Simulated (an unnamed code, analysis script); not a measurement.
## Easy axis and orbital moments of Sr3Ru2O7: cost of one run

unnamed code; unnamed-code DFT on spinors with self-consistent spin-orbit coupling, moments typed along an axis; PBEsol+U, PAW set soft_1; PAW set soft_1. The cell holds 12 atoms.

Input file input.yaml:

```yaml
crystal:
  lattice:
    - [-1.94515, 1.94515, 10.275995]
    - [1.94515, -1.94515, 10.275995]
    - [1.94515, 1.94515, -10.275995]
  atoms:
    - { symbol: Sr, position: [0.5, 0.5, 0.0] }
    - { symbol: Sr, position: [0.3144, 0.3144, 0.0] }
    - { symbol: Sr, position: [0.6856, 0.6856, 0.0] }
[... 3 atom lines left out ...]
    - { symbol: O, position: [0.1952, 0.1952, 0.0] }
    - { symbol: O, position: [0.8048, 0.8048, 0.0] }
    - { symbol: O, position: [0.5961, 0.0961, 0.5] }
    - { symbol: O, position: [0.0961, 0.5961, 0.5] }
    - { symbol: O, position: [0.4039, 0.9039, 0.5] }
    - { symbol: O, position: [0.9039, 0.4039, 0.5] }
kpoints:
  mp_grid: { grid: [9, 9, 9] }
hamiltonian:
  xc: pbesol
  hubbard:
    projectors: ortho-atomic
    sites: [{ species: Ru, l: d, u_eff: 2.0 }]
  pseudopotentials: { kind: paw_fr, paw: { folder: soft_1 }, xc_functional: pbe }
scf:
  occupations: { method: fermi_dirac, width: 0.05 }
  max_iter: 120
  convergence: { dr2_threshold: 1.0e-08 }
basis:
  ecutwfc: 420.0
magnetization:
  noncollinear: true
  spin_orbit: true
output:
  hubbard: { sites: [{ species: Ru, l: d }] }
```

Run with:

```console
> dft run input.yaml --threads 2 --pin off --max-ram 5632MiB --backend cpu --events-out ev --progress --plain --runs-dir out
```

For reference, a run of the same kind (12 atoms, 75 k-points, 128 bands, 3,063 plane waves and two-component spinors; 18 SCF cycles) took 11 min and 3.5 GiB on the same hardware.

**Question.** How long does this run take on 2 threads of Arm Neoverse V2, shared host, and how much memory does it need?

A cutoff of 420 eV is a sphere of radius 10.5 Å⁻¹, so a cell of 156 Å³ holds about V·G³/6π² = 3,039 plane waves. Symmetry cuts the 9×9×9 mesh from 729 to 125 points. The run has 125 k-points, 128 bands, 3,063 plane waves and two-component spinors. Taking the work of a cycle as k-points × spins × bands × plane waves, that is 1.7 times the reference, or 18 min at the reference's 18 cycles. The run needed as many. One copy of the wavefunctions takes 1.5 GiB at 16 bytes a coefficient, against 0.88 GiB in the reference; grids, projectors and work arrays come on top. Measured: about 16 min, with a peak of 5 GiB. The estimate holds within 25 %.

[Logs and program files are shortened in this print: banners, set-up blocks, solver, clock and traceback lines can be left out without a mark of their own.]

[Logs are printed without paths, hosts, clocks, repeated set-up lines and the standing remarks that a program may print on its own settings, such as how far it seeks lower states.]

[Hosts, paths, dates, database ids (printed as entryN), source tags and the programs' standing remarks are cut or masked in the printed files.]
